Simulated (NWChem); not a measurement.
Species: C2H6SZn; SMILES C[S][Zn][CH3]

```xyz
10

Zn     0.1132    -0.6626     0.0002
C     -0.3080    -2.5566     0.0001
H      0.4270    -3.1230    -0.5936
H     -1.3032    -2.7401    -0.4353
H     -0.3056    -2.9663     1.0224
S      0.6248     1.4654    -0.0001
C     -1.0392     2.2258     0.0000
H     -1.6146     1.9743    -0.9026
H     -0.8901     3.3148     0.0115
H     -1.6234     1.9569     0.8918
```
Atoms are numbered in this order, from 1.

Results from NWChem. All runs use the structure optimised with PBE0/def2-SVP. No frequency run checked for a minimum. Total energies compare along this basis series because the functional is fixed.

```json
[
 {"level": "Hartree-Fock/def2-SVP", "basis functions": "107", "energy (Ha)": "-2254.1529", "highest occupied level (eV)": "-9.03", "orbital gap (eV)": "11.32", "dipole (D)": "1.92"},
 {"level": "Hartree-Fock/def2-SVPD", "basis functions": "149", "energy (Ha)": "-2254.1693", "highest occupied level (eV)": "-9.19", "orbital gap (eV)": "___", "dipole (D)": "1.94"},
 {"level": "Hartree-Fock/def2-TZVP", "basis functions": "183", "energy (Ha)": "-2254.6216", "highest occupied level (eV)": "-9.16", "orbital gap (eV)": "11.05", "dipole (D)": "1.84"}
]
```

Q: Some entries are withheld; supply them.

A: 
- Hartree-Fock/def2-SVPD, orbital gap (eV): 10.88
